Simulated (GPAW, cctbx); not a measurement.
# How far are the atoms of CrCd from free atoms?

Question: by how much does bonding change the X-ray structure factors of CrCd, how firmly does DFT give the change, and what does a routine refinement make of it?

The start was made by putting kin elements into a known structure type; the compound need not exist, or be stable, in this form. All numbers below are calculated.

### 1. Relax the structure

The density hangs on the geometry, so cell and atoms are relaxed first, with the symmetry held. The cutoff is set higher than for the density because stress converges slowly with plane waves.

Settings: GPAW 26.7.0, PBE, 570 eV, 7×7×5 k-points (along the axes of the calculation cell), Fermi–Dirac width 0.1 eV, spin-polarised, BFGS to 0.03 eV/Å.

```text
cell
1.0
     2.847000000    0.000000000    0.000000000
     0.000000000    2.847000000    0.000000000
     0.000000000    0.000000000    3.815000000
Cd Cr
1 1
Direct
0.000000000 0.000000000 0.000000000
0.500000000 0.500000000 0.500000000
```

```console
$ OMP_NUM_THREADS=1 mpirun -n 4 gpaw python run.py > gpaw.log
```

```text
BFGS:    0       -9.072936        1.922979
BFGS:    1       -9.206589        1.443889
BFGS:    2       -9.393949        0.337737
BFGS:    3       -9.403488        0.137236
...
BFGS:   15       -9.445522        0.098870
BFGS:   16       -9.446688        0.053704
BFGS:   17       -9.447013        0.018290
cell  3.3308 3.3308 3.3051  90.00 90.00 90.00
volume 36.666 A^3, largest force 0.000 eV/A, largest stress 0.16 GPa
```

The cell moved far, while the k-mesh and basis were chosen for the start, so the final shape may be somewhat biased.

After 17 steps the volume has changed by +18.6 % and the energy by -0.374 eV; the largest stress left is 0.16 GPa. It took 1.8 min on 4 cores of Intel(R) Xeon(R) Platinum 8488C (Sapphire Rapids) (shared host), peak memory 0.97 GiB.

Relaxed structure: P4/mmm (no. 123), a = 3.3308 Å, b = 3.3308 Å, c = 3.3051 Å, α = 90.00°, β = 90.00°, γ = 90.00°.

```csv
atom,mult.,x,y,z
Cd1,1,0,0,0
Cr1,1,1/2,1/2,1/2
```

### 2. The all-electron density

X-rays see the whole electron density, so the PAW density is rebuilt with its core regions. Subtracting spherical free atoms from the same code cancels the cores and leaves the deformation density Δρ, the part due to bonding.

Settings: PBE, 450 eV, 7×7×7 k-points, Fermi–Dirac width 0.1 eV, spin-polarised; primitive cell of 2 atoms.

```console
$ OMP_NUM_THREADS=1 mpirun -n 4 gpaw python run.py > gpaw.log
```

```text
|iter:   1|       0s |  -10.651352 | -0.19 |       |  +2.9882|
|iter:   2|       1s |   -9.841870 | -1.88 | -0.71 |  +3.0179|
|iter:   3|       1s |   -9.198259 | -1.45 | -0.82 |  +3.2365|
...
|iter:   9|       5s |   -9.368448c| -6.16 | -3.52 |  +3.8139|
|iter:  10|       6s |   -9.368450c| -7.31 | -4.47c|  +3.8141|
|iter:  11|       6s |   -9.368450c| -7.75c| -4.84c|  +3.8143|
```

```text
grid (36, 36, 36)  electrons 72.000  moved by bonding 0.443 e
deformation density beyond 0.5 A of the nuclei: max 0.027, min -0.198 e/A^3
atom        x       y       z   Voronoi charge  moment
Cd1    0.0000  0.0000  0.0000      0.010      -0.01
Cr2    0.5000  0.5000  0.5000     -0.010       3.32
mean inner potential of superposed free atoms 20.792 V
total magnetic moment 3.814 muB
```

Deformation density in a plane through the shortest contact of the Cd atom at the origin, in 0.01 e/Å³ (clipped at ±99); x from -1.6 to 4.5 Å, y from 2.4 down to -2.4 Å:

```text
  4  -6   1   2  -1  -4   .   .  -5   1   2  -2  -6   .   .  -6
 -6  -3   1   2   1  -2  -2  -8  -3   1   2   1  -5  -7  -6  -4
  0   1   2   2   2   2   1   0   1   2   2   2   1   0   0   1
  2   2   2   1   1   2   2   2   2   2   1   1   2   2   2   2
  2   2  -1  -5  -6  -5   0   2   2  -1  -5  -4  -1   0   2   2
  2   1  -5   0   .  -5  -5   1   2  -3 -15   .  -3  -2   1   2
  2   1  -7   .   .   .  -6   1   2  -2   .   .   .  -2   1   2
  2   1  -6  -5   .  -1  -5   1   2  -2  -4   . -17  -3   1   2
  2   2   0  -5  -6  -5   0   2   2   1  -1  -3  -5  -1   2   2
  2   2   2   1   1   1   2   2   2   2   2   1   1   2   2   2
  1   0   1   2   2   2   2   1   0   0   1   2   2   2   1   0
 -4  -8  -2  -2   1   2   1  -3  -6  -7  -5   0   2   1  -2  -8
 -6   .   .  -4   0   2   0  -6   .   .  -5  -3   2   1  -4 -22
```

Atoms in or within 0.15 Å of the plane: Cd (0.0, 0.0), Cr (2.9, 0.0) Å. Dots mark points within about 0.45 Å of a nucleus; large values next to them are atomic features.

Hardly any net charge crosses the Voronoi midplanes, which need not mean no transfer: free-atom tails already reach into the neighbours' cells. Along the shortest contact from the Cd atom at the map's origin, Cd–Cr at 2.88 Å, Δρ is +0.02 e/Å³ at the midpoint; the highest value on the line, +0.03, lies at the edge of the range, 0.5 Å from Cr, and is an atomic rather than a bond feature: little piles up between the atoms, as is usual in a metallic crystal, which this run finds. At the midpoints of other shortest contacts it is +0.02 (Cd–Cd, 3.31 Å) e/Å³. Point values carry grid noise of about 0.01 e/Å³. The cell's moment is 3.81 μB; the largest inside an atomic sphere is 3.32 μB. The run needed 11 iterations, 12 s.

### 3. Structure factors

The Fourier components of Δρ, added to those of the free atoms, give the static X-ray structure factors; the Mott–Bethe relation turns them into the Fourier components V of the potential that fast electrons feel.

```text
static structure factors of the conventional cell: F in electrons, V (Mott-Bethe) in volts
   h  k  l      d  |F| table  |F| free   |F| DFT   change   |V| free  |V| DFT  change %
   1  0  0  3.3308    21.901    22.003    22.014    0.012     2.770    2.754     -0.6
   0  0  1  3.3051    21.873    21.974    21.990    0.016     2.766    2.745     -0.8
   1  1  0  2.3552    56.039    55.878    55.604   -0.274    11.179   11.369      1.7
   1  0  1  2.3461    55.962    55.801    55.528   -0.272    11.146   11.333      1.7
   1  1  1  1.9181    19.190    19.203    19.236    0.033     2.206    2.191     -0.7
   2  0  0  1.6654    48.192    48.109    48.043   -0.066     8.283    8.306      0.3
   0  0  2  1.6525    47.997    47.918    47.857   -0.061     8.221    8.242      0.3
   2  1  0  1.4896    17.517    17.493    17.543    0.050     1.805    1.791     -0.8
   2  0  1  1.4873    17.506    17.482    17.531    0.049     1.802    1.789     -0.8
   1  0  2  1.4804    17.473    17.449    17.498    0.049     1.795    1.781     -0.8
   2  1  1  1.3580    42.903    42.894    42.944    0.050     6.710    6.698     -0.2
   1  1  2  1.3528    42.800    42.792    42.843    0.051     6.681    6.670     -0.2
   2  2  0  1.1776    39.127    39.166    39.222    0.056     5.692    5.682     -0.2
   2  0  2  1.1730    39.024    39.065    39.122    0.057     5.665    5.655     -0.2
```

The largest X-ray change is -0.27 e on 110, 0.5 % of |F|. For electrons V goes as (Z − F)/g², so a change of F counts against Z − F, which is small at low angle and wherever the atoms' terms cancel: |V| of 110 moves by +1.7 % (11.18 to 11.37 V) against -0.5 % in |F|. The tabulated Hartree–Fock atoms differ from the free DFT atoms by up to 0.16 e, so the choice of reference atom matters too.

### 4. Which functional?

The same geometry is run with other functionals, to see whether the bonding signal is larger than the spread between approximations. Free atoms are LDA for LDA and PBE otherwise. Any other changed setting is in the row's label.

| run | ΔF 110 (e) | ΔF 101 (e) | ΔF 200 (e) | q(Cr) (e) | moved (e) | time |
| --- | --- | --- | --- | --- | --- | --- |
| PBE | -0.274 | -0.272 | -0.066 | -0.010 | 0.443 | 12 s |
| LDA | -0.276 | -0.275 | -0.083 | -0.005 | 0.439 | 12 s |
| RPBE | -0.265 | -0.263 | -0.051 | -0.012 | 0.441 | 11 s |

At the base's settings ΔF(110) spans -0.276 to -0.265 e, a spread of 4 % of the PBE value; over the three listed reflections the spread is at most 48 %, so the sign holds and the size hangs on the functional. Times are from shared hosts.

### 5. Refining ordinary atoms against data with bonding

Routine crystallography fits spherical atoms. To see the bias, intensities are simulated from tabulated atoms plus the DFT change ΔF, so that bonding alone can misfit (2436 reflections of the full sphere, merged to the counts below, to 0.4 Å, 1.5 % proportional noise plus counting noise, assumed isotropic U as listed, Δρ smeared by the mean U) and refined with cctbx over different ranges.

| range | data | R1 | GooF | U Cd1 (true 0.004) | U Cr1 (true 0.0051) | largest shift (Å) | Δρ max, min (e/Å³) |
| --- | --- | --- | --- | --- | --- | --- | --- |
| all data | 219 | 0.0033 | 1.01 | 0.0040 | 0.0051 | 0.0000 | 0.30, -0.50 |
| low resolution, d > 0.84 | 30 | 0.0032 | 1.08 | 0.0037 | 0.0051 | 0.0000 | 0.14, -0.20 |
| high order, d < 0.75 | 176 | 0.0032 | 0.96 | 0.0040 | 0.0051 | 0.0000 | 0.21, -0.30 |
| occupancies free, d > 0.7 | 51 | 0.0033 | 1.04 | 0.0039 | 0.0048 | 0.0000 | 0.21, -0.28 |

With all data GooF is 1.01, so at this noise the bonding hardly shows; the top residual peak, near noise level, lies 1.65 Å from Cr and 1.65 Å from Cr, between them. No U is off by more than 3 s.u. at low resolution. Symmetry fixes every coordinate, so the shifts are zero by construction. With Cd1 held at 1 and the scale free, the other occupancies refine to Cr1 0.993(0.002), on sites that are all full: they absorb part of the misfit, and only ratios to the fixed site mean anything.

### 6. Answer

Bonding moves 0.44 e in the primitive cell of CrCd and changes the structure factors of the conventional cell in the table above by at most 0.27 e (110, 0.5 %). The shortest bond, Cd–Cr, has Δρ = +0.02 e/Å³ at its midpoint, with no localised bond charge. At the base's settings ΔF(110) spans -0.276 to -0.265 e, a spread of 4 % of the PBE value; over the three listed reflections the spread is at most 48 %, so the sign holds and the size hangs on the functional. With all data GooF is 1.01, so at this noise the bonding hardly shows. Limits: static density, frozen cores, no spin–orbit coupling; a ferromagnetic start is the only order tried, and the real ground state may be antiferromagnetic or insulating.

[Outputs are excerpts: Python notices, other lines and further rows are left out; steps that failed or that the build refused (PBEsol, TPSS) are not shown.]

[Logs are printed without paths, hosts, clocks, repeated set-up lines and the standing remarks that a program may print on its own settings, such as how far it seeks lower states.]
